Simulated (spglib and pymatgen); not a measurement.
# NaCr(SO4)2 in C2/m

```cif
data_Cr2Na2O16S4
_chemical_formula_sum 'Na2 Cr2 S4 O16'
_space_group_name_H-M_alt 'C2/m'
_space_group_IT_number 12
_space_group_name_Hall '-C 2y'
_cell_length_a 8.11090
_cell_length_b 5.19025
_cell_length_c 7.47157
_cell_angle_alpha 90.000
_cell_angle_beta 92.973
_cell_angle_gamma 90.000
loop_
_space_group_symop_operation_xyz
  'x, y, z'
  '-x, -y, -z'
  '-x, y, -z'
  'x, -y, z'
  'x+1/2, y+1/2, z'
  '-x+1/2, -y+1/2, -z'
  '-x+1/2, y+1/2, -z'
  'x+1/2, -y+1/2, z'
loop_
_atom_site_label
_atom_site_type_symbol
_atom_site_symmetry_multiplicity
_atom_site_Wyckoff_symbol
_atom_site_fract_x
_atom_site_fract_y
_atom_site_fract_z
_atom_site_occupancy
Na1 Na 2 c 0.50000 0.50000 0.50000 1
Cr1 Cr 2 a 0.00000 0.00000 0.00000 1
S1 S 4 i 0.36476 0.00000 0.21153 1
O1 O 4 i 0.29599 0.00000 0.38675 1
O2 O 8 j 0.47316 0.23497 0.19503 1
O3 O 4 i 0.24203 0.00000 0.05704 1
```

Question: Decompose the zone-centre vibrations into irreducible representations and say which are IR or Raman active.

Answer: Point group 2/m, 12 atoms in the primitive cell, 36 modes. Γ = 9Ag + 6Bg + 8Au + 13Bu. Acoustic: Au + 2Bu. IR active: 7Au + 11Bu. Raman active: 9Ag + 6Bg. Silent: none. (Labels as in phonopy's character tables, standard setting.)

Coordinates from mp-1210195 of the Materials Project (computed, not measured). Analysis: spglib and pymatgen, 0.01 Å.
